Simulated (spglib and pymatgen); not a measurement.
```cif
data_As12Tc8
_chemical_formula_sum 'Tc8 As12'
_space_group_name_H-M_alt 'P-1'
_space_group_IT_number 2
_space_group_name_Hall '-P 1'
_cell_length_a 6.63753
_cell_length_b 6.65011
_cell_length_c 8.00430
_cell_angle_alpha 101.699
_cell_angle_beta 95.517
_cell_angle_gamma 104.560
loop_
_atom_site_label
_atom_site_type_symbol
_atom_site_symmetry_multiplicity
_atom_site_Wyckoff_symbol
_atom_site_fract_x
_atom_site_fract_y
_atom_site_fract_z
_atom_site_occupancy
Tc1 Tc 2 i 0.42420 0.91440 0.14260 1
Tc2 Tc 2 i 0.42700 0.36860 0.13370 1
Tc3 Tc 2 i 0.13660 0.46980 0.63530 1
Tc4 Tc 2 i 0.87440 0.08950 0.37500 1
As1 As 2 i 0.40800 0.26340 0.65150 1
As2 As 2 i 0.56510 0.23580 0.38420 1
As3 As 2 i 0.12640 0.85880 0.31470 1
As4 As 2 i 0.15300 0.37170 0.32110 1
As5 As 2 i 0.79370 0.45460 0.03590 1
As6 As 2 i 0.19120 0.03330 0.95140 1
```

### Question
List the strongest reflections for Cu Kα radiation (λ = 1.54184 Å).

### Answer
Simulated powder pattern, Cu Kα, λ = 1.54184 Å (kinematic, ideal powder, no thermal factors, no anomalous dispersion; the 30 strongest lines at most, above 1 %, up to 2θ = 90°):

```json
[
 {"2θ (°)": "16.63", "I/Imax (%)": "56", "hkl": "(-1 0 1)"},
 {"2θ (°)": "25.01", "I/Imax (%)": "27", "hkl": "(-1 0 2)"},
 {"2θ (°)": "33.33", "I/Imax (%)": "70", "hkl": "(021)"},
 {"2θ (°)": "33.47", "I/Imax (%)": "68", "hkl": "(1 -2 2)"},
 {"2θ (°)": "33.62", "I/Imax (%)": "66", "hkl": "(-2 0 2)"},
 {"2θ (°)": "34.21", "I/Imax (%)": "29", "hkl": "(2 -2 0)"},
 {"2θ (°)": "34.26", "I/Imax (%)": "27", "hkl": "(1 2 -1)"},
 {"2θ (°)": "34.76", "I/Imax (%)": "61", "hkl": "(003)"},
 {"2θ (°)": "35.34", "I/Imax (%)": "96", "hkl": "(120)"},
 {"2θ (°)": "35.38", "I/Imax (%)": "100", "hkl": "(2 -2 1)"},
 {"2θ (°)": "39.69", "I/Imax (%)": "83", "hkl": "(103)"},
 {"2θ (°)": "40.07", "I/Imax (%)": "26", "hkl": "(121)"},
 {"2θ (°)": "40.19", "I/Imax (%)": "26", "hkl": "(2 -2 2)"},
 {"2θ (°)": "41.15", "I/Imax (%)": "44", "hkl": "(022)"},
 {"2θ (°)": "41.35", "I/Imax (%)": "47", "hkl": "(1 -2 3)"},
 {"2θ (°)": "41.53", "I/Imax (%)": "51", "hkl": "(-2 0 3)"},
 {"2θ (°)": "42.74", "I/Imax (%)": "56", "hkl": "(300)"},
 {"2θ (°)": "42.99", "I/Imax (%)": "28", "hkl": "(-2 2 2)"},
 {"2θ (°)": "43.18", "I/Imax (%)": "29", "hkl": "(1 2 -3)"},
 {"2θ (°)": "44.54", "I/Imax (%)": "87", "hkl": "(3 -2 0)"},
 {"2θ (°)": "44.59", "I/Imax (%)": "83", "hkl": "(2 2 -1)"},
 {"2θ (°)": "45.56", "I/Imax (%)": "42", "hkl": "(-3 0 2)"},
 {"2θ (°)": "46.94", "I/Imax (%)": "44", "hkl": "(004)"},
 {"2θ (°)": "51.37", "I/Imax (%)": "71", "hkl": "(-2 2 3)"},
 {"2θ (°)": "51.42", "I/Imax (%)": "17", "hkl": "(-3 0 3)"},
 {"2θ (°)": "51.61", "I/Imax (%)": "72", "hkl": "(1 2 -4)"},
 {"2θ (°)": "52.41", "I/Imax (%)": "31", "hkl": "(302)"},
 {"2θ (°)": "55.25", "I/Imax (%)": "77", "hkl": "(1 -4 1)"},
 {"2θ (°)": "58.14", "I/Imax (%)": "17", "hkl": "(400)"},
 {"2θ (°)": "72.43", "I/Imax (%)": "20", "hkl": "(-1 0 6)+(-5 2 1)"}
]
```

Structure: Materials Project mp-8886, relaxed with DFT. By spglib and pymatgen, symprec 0.01 Å.
